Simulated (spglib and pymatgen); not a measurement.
## Y$_{3}$Ga$_{8}$Rh$_{3}$ in Immm

```cif
data_Ga16Rh6Y6
_chemical_formula_sum 'Y6 Ga16 Rh6'
_space_group_name_H-M_alt 'Immm'
_space_group_IT_number 71
_space_group_name_Hall '-I 2 2'
_cell_length_a 4.22325
_cell_length_b 9.85582
_cell_length_c 12.35228
_cell_angle_alpha 90.000
_cell_angle_beta 90.000
_cell_angle_gamma 90.000
loop_
_space_group_symop_operation_xyz
  'x, y, z'
  '-x, -y, -z'
  '-x, -y, z'
  'x, y, -z'
  'x, -y, -z'
  '-x, y, z'
  '-x, y, -z'
  'x, -y, z'
  'x+1/2, y+1/2, z+1/2'
  '-x+1/2, -y+1/2, -z+1/2'
  '-x+1/2, -y+1/2, z+1/2'
  'x+1/2, y+1/2, -z+1/2'
  'x+1/2, -y+1/2, -z+1/2'
  '-x+1/2, y+1/2, z+1/2'
  '-x+1/2, y+1/2, -z+1/2'
  'x+1/2, -y+1/2, z+1/2'
loop_
_atom_site_label
_atom_site_type_symbol
_atom_site_symmetry_multiplicity
_atom_site_Wyckoff_symbol
_atom_site_fract_x
_atom_site_fract_y
_atom_site_fract_z
_atom_site_occupancy
Y1 Y 2 c 0.00000 0.00000 0.50000 1
Y2 Y 4 i 0.00000 0.00000 0.17336 1
Ga1 Ga 8 l 0.00000 0.28417 0.37693 1
Ga2 Ga 8 l 0.00000 0.36989 0.16736 1
Rh1 Rh 2 b 0.50000 0.00000 0.00000 1
Rh2 Rh 4 g 0.00000 0.21951 0.00000 1
```

Describe the stacking of atomic layers parallel to (110) and the surface mesh of an ideal cut.

Surface mesh 8.179 Å × 8.179 Å, angle 98.1°, area 66.22 Å². The stacking repeats (up to a lateral shift) every 3.882 Å. Layers (atoms within 0.1 Å grouped), per mesh:

| layer | height (Å) | atoms | gap to next (Å) |
|---|---|---|---|
| 1 | 0.00 | Rh | 0.25 |
| 2 | 0.25 | Ga2 | 0.33 |
| 3 | 0.58 | Ga2 | 0.51 |
| 4 | 1.09 | Rh | 0.51 |
| 5 | 1.59 | Ga2 | 0.33 |
| 6 | 1.93 | Ga2 | 0.25 |
| 7 | 2.18 | Rh | 0.85 |
| 8 | 3.03 | Y3 | 0.85 |

Structure: Materials Project mp-1104965, relaxed with DFT. Analysis: spglib and pymatgen, 0.01 Å.
